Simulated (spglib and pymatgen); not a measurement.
# Ni2Hg2OF6: a form to analyse

Space group Fd-3m, origin choice 1 (No. 227); a = 10.5157 Å, b = 10.5157 Å, c = 10.5157 Å, α = 90.00°, β = 90.00°, γ = 90.00°

| atom | site | symmetry | x | y | z |
|---|---|---|---|---|---|
| Ni | 16d | .-3m | 0.6250 | 0.6250 | 0.6250 |
| Hg | 16c | .-3m | 0.1250 | 0.1250 | 0.1250 |
| O | 8a | -43m | 0.0000 | 0.0000 | 0.0000 |
| F | 48f | 2.mm | 0.0000 | 0.0000 | 0.3021 |

Which reflections appear in the electron diffraction pattern down [100]?

one of each Friedel pair, out to 0.60 1/Å (kinematic intensities, thin crystal, no double diffraction; above 0.5 % of the strongest):

| hkl | g (1/Å) | d (Å) | I (%) |
|---|---|---|---|
| 040 | 0.380 | 2.629 | 43 |
| 004 | 0.380 | 2.629 | 43 |
| 044 | 0.538 | 1.859 | 100 |
| 0 4 -4 | 0.538 | 1.859 | 100 |
| 062 | 0.601 | 1.663 | 1.1 |
| 0 6 -2 | 0.601 | 1.663 | 1.1 |
| 026 | 0.601 | 1.663 | 1.1 |
| 0 2 -6 | 0.601 | 1.663 | 1.1 |

The structure is the DFT-relaxed one (GGA, GGA+U or r2SCAN) of Materials Project entry mp-504704. Analysis: spglib and pymatgen, 0.01 Å.
